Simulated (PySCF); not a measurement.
Gas-phase reaction: GaCl3 + 2 H2O ⇌ GaH2Cl + 2 HOCl

Energies from PySCF, thermal terms from the rigid-rotor harmonic-oscillator model, ideal gas at 1 bar. † marks an energy on the PBE0/def2-TZVP geometry and frequencies; other levels use their own. CCSD(T) freezes the core. 6-31G* has spherical d functions here. All species are closed-shell singlets. B3LYP is the form with VWN-RPA correlation. Ga: all electrons, no relativistic terms. GaH2Cl: computed as isolated molecules; such fragments, hydroxides, amides, oligomers or adducts are transient or little studied in the gas. CCSD(T) isn't extrapolated to the basis-set limit; its ΔH°(298 K) is 717.9 kJ in def2-SVP and 706.3 kJ in def2-TZVPP. The harmonic model lacks anharmonicity and excited electronic states, which grow with temperature; levels with a mode under 35 cm⁻¹ are left out.

```tsv
level	ΔE electronic, kJ	ΔH°(298 K), kJ	ΔS°(298 K), J/K	ΔG°(2000 K), kJ
B3LYP/6-31G*	644	624	34	559
B3LYP/def2-TZVP†	683	663	34	600
BLYP/def2-TZVP†	652	632	34	569
CCSD(T)/def2-SVP†	738	718	34	656
HF/6-31G*	715	694	35	632
M06-2X/def2-TZVP†	730	710	34	648
LDA/def2-TZVP†	675	654	34	592
```
ΔH° is lowest at B3LYP/6-31G* and highest at CCSD(T)/def2-SVP†. No reference value is set beside these.
